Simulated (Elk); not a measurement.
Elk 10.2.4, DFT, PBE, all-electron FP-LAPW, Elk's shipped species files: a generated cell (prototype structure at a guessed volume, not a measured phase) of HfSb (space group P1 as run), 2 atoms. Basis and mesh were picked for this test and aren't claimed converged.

* **cell**: 3.97, 3.97, 3.88 Å; 90, 90, 120°
* **task**: ground state
* **xctype**: 20
* **swidth**: 0.001 Hartree
* **k mesh (ngridk)**: 6×6×6
* **maxscl**: 100
* **rgkmax**: 7 (default)
* **empty states an atom (nempty)**: 4 (default)
* **epspot (Hartree)**: 1e-06 (default)
* **epsengy (Hartree)**: 0.0001 (default)
* **k-points after symmetry**: 216
* **largest matrix size**: 158
* **valence states**: 29

Settings of this run: mixtype = 3, mixsdb = 5, broydpm = [0.4, 0.15], tefvit = true; 4 threads, 1 BLAS thread.

```
loop  total energy (Hartree)  RMS change in potential
----  ----------------------  -----------------------
1             -21062.2667173                        -
2             -21591.1548853             0.1955980830
3             -21594.1487735             0.1377911746
4             -21591.5526172         0.9727598583E-01
5             -21589.2351048             0.1124092280
6             -21589.8317645         0.9035871069E-01
7             -21589.4087968         0.8347897665E-01
8             -21583.1090028         0.7436983029E-01
9             -21580.4374056         0.3066855557E-01
10            -21580.7417886         0.8968468275E-02
11            -21581.1484693         0.4772325319E-02
12            -21581.4593686         0.2442529162E-02
13            -21581.7126677         0.4536961363E-03
14            -21581.7617313         0.3603408776E-03
…                          …                        …
51            -21581.7004349         0.7043752920E-05
52            -21581.7013360         0.4418017359E-05
53            -21581.7023392         0.9532370721E-05
54            -21581.7036536         0.1951504984E-04
55            -21581.7030391         0.1465081532E-04
56            -21581.7050765         0.2855078748E-04
57            -21581.7055098         0.3172413243E-04
58            -21581.7057575         0.3245575073E-04
…                          …                        …
93            -21581.7097246         0.6481095770E-04
94            -21581.7110696         0.7110695259E-04
95            -21581.7043032         0.1981403014E-04
96            -21581.7042870         0.2470958247E-04
97            -21581.7039845         0.2374448692E-04
98            -21581.7039588         0.2346203304E-04
99            -21581.6988940         0.2796462541E-04
100           -21581.6897570                        -
```

The run ended without self-consistency in 100 loops.

### Question
What should be changed so that self-consistency is reached?

### Answer
This is not unique; one that fits is tefvit = false (default) (17 self-consistent loops), all else kept. Counts are of single runs.
